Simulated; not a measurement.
The work function (top / bottom face where they differ) in a series of structures.

Cell A: a slab of Ti2AlC (P6₃/mmc) cut along (0001), 8 atoms, hexagonal cell of 3.07 Å (8.1 Å²), symmetry P3m1 within 0.02 Å, 11.4 Å thick under 16 Å of vacuum, in-plane vectors held at the crystal's; planes from bottom to top: (Al | Ti | C | Ti) × 2; all atoms within 0.5 Å of the crystal's sites, in a cell too small to show a reconstruction; the host is a cell whose start was taken from, or built on, an entry of a structure database, and that this text hasn't matched to a measured one; spin state with PBE: run without spin, k-point mesh 14×14×1.
```xyz
8
Lattice="3.0657 0.0000 0.0000 1.5329 2.6550 0.0000 0.0000 0.0000 27.4661" Properties=species:S:1:pos:R:3 pbc="T T T"
Ti     1.5329     0.8850    19.4389
Ti     3.0657     1.7700    17.1545
Ti     3.0657     1.7700    12.5754
Ti     1.5329     0.8850    10.2764
Al     1.5329     0.8850    14.8730
Al     3.0657     1.7700     8.0361
C      0.0000     0.0000    18.3263
C      0.0000     0.0000    11.4381
```

Cell B: a slab of composition Ti7Al2C2N3, 14 atoms, hexagonal cell of 3.06 Å (8.1 Å²), symmetry P3m1 within 0.02 Å, 18.7 Å thick under 17 Å of vacuum, in-plane vectors held at the given values, so it may be strained; planes from bottom to top: Al | Ti | C | Ti | Al | Ti | C | Ti | N | Ti | N | Ti | N | Ti; a model cell; spin state with PBE: net moment 0.4 μB a cell, k-point mesh 11×11×1.
```
CELL_PARAMETERS angstrom
      3.05745     0.00000     0.00000
     -1.52872     2.64783     0.00000
      0.00000     0.00000    35.73596
ATOMIC_POSITIONS crystal
  Ti 0.11232 0.55616 0.55697
  Ti 0.44569 0.22284 0.49044
  Ti 0.44586 0.22293 0.36198
  Ti 0.11252 0.55626 0.29744
  Al 0.11240 0.55620 0.42595
  Al 0.44594 0.22297 0.23478
  C  0.77909 0.88954 0.51993
  C  0.77919 0.88960 0.33001
  N  0.77889 0.88945 0.59292
  N  0.11207 0.55603 0.65902
  N  0.44535 0.22267 0.72825
  Ti 0.44558 0.22279 0.62470
  Ti 0.77864 0.88932 0.69386
  Ti 0.11197 0.55598 0.75797
```

All numbers come from an electronic-structure code, plane waves with PAW, the program's default PAW set, cutoff 420 eV, 500 eV for r2SCAN. The structures are at rest with PBE, within the held lattices; other levels are single points on them. Neutral cells; Fermi-Dirac smearing of at most 0.10 eV in the solids, energies taken to zero width. The lattices are those relaxed with PBE or held as stated, so at other levels the solids can be strained, which adds to the spread. Larger cells are relaxed on a coarser mesh till forces fall under 0.03 eV/Å, which some starts already meet. Cells are local rest points, mostly with their start's symmetry. No search over spin orders was made beyond those shown. No correction for cell size. A dispersion term ran beside these levels; it doesn't touch the electrons. Vacuum level less Fermi level; the slabs are metallic.

Q: Give the work function (top / bottom face where they differ) (eV) at the level r2SCAN, cell by cell.

A: 
| cell | r2SCAN |
|---|---|
| A | 4.69 / 4.24 |
| B | 4.51 / 4.18 |

With r2SCAN the top face's value of A exceeds that of B by 0.18 eV.

Q: And at the other levels?

A: 
```tsv
cell	PBE
A	4.53 / 4.21
B	4.49 / 4.17
```

With PBE the top face's value differs by no more than 0.04 eV between the cells.
